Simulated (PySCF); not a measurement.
C3H4O2, SMILES C(=C/O)/C=O. Atoms are numbered in the order given.

```xyz
9

O     -0.8950     1.2360     0.0000
C      0.3641     1.2188     0.0000
C      1.1237     0.0044     0.0000
C      0.4156    -1.1900     0.0000
O     -0.8922    -1.2378     0.0000
H      0.9128     2.1955     0.0000
H      2.2209     0.0140     0.0000
H      0.9187    -2.1769     0.0000
H     -1.1754    -0.2168     0.0000
```
Charge 0, spin multiplicity 1.

Geometry optimised at PBE-D3(BJ)/def2-SVP. Other conformers were not sampled.

Calculation: PySCF with PBE-D3(BJ)/def2-SVP.

No scaling factor is applied to the harmonic values.

| mode | ν (cm⁻¹) | IR (km/mol) | moving atoms (share of kinetic energy) |
|---|---|---|---|
| 1 | 314 | 18.8 | O 80 %, H 12 %, C 8 % |
| 2 | 329 | 3.3 | O 37 %, C 34 %, H 30 % |
| 3 | 384 | 6.1 | C 49 %, H 40 %, O 10 % |
| 4 | 536 | 14.0 | O 53 %, C 39 % |
| 5 | 763 | 25.4 | H 85 %, C 12 % |
| 6 | 871 | 8.0 | C 75 %, H 14 %, O 11 % |
| 7 | 940 | 4.5 | H 53 %, C 44 % |
| 8 | 991 | 0.1 | H 64 %, C 34 % |
| 9 | 1020 | 12.0 | C 61 %, H 33 % |
| 10 | 1073 | 1.2 | H 75 %, C 14 %, O 11 % |
| 11 | 1129 | 83.2 | H 96 % |
| 12 | 1266 | 98.4 | H 78 %, O 14 % |
| 13 | 1315 | 27.5 | C 38 %, H 35 %, O 27 % |
| 14 | 1346 | 28.1 | H 67 %, C 17 %, O 16 % |
| 15 | 1453 | 49.0 | C 63 %, H 27 %, O 10 % |
| 16 | 1636 | 163.8 | H 45 %, C 42 %, O 13 % |
| 17 | 1655 | 269.7 | C 67 %, H 18 %, O 15 % |
| 18 | 2338 | 459.0 | H 90 % |
| 19 | 2924 | 74.1 | H 92 %, C 8 % |
| 20 | 3068 | 13.4 | H 91 %, C 9 % |
| 21 | 3169 | 0.5 | H 91 %, C 9 % |
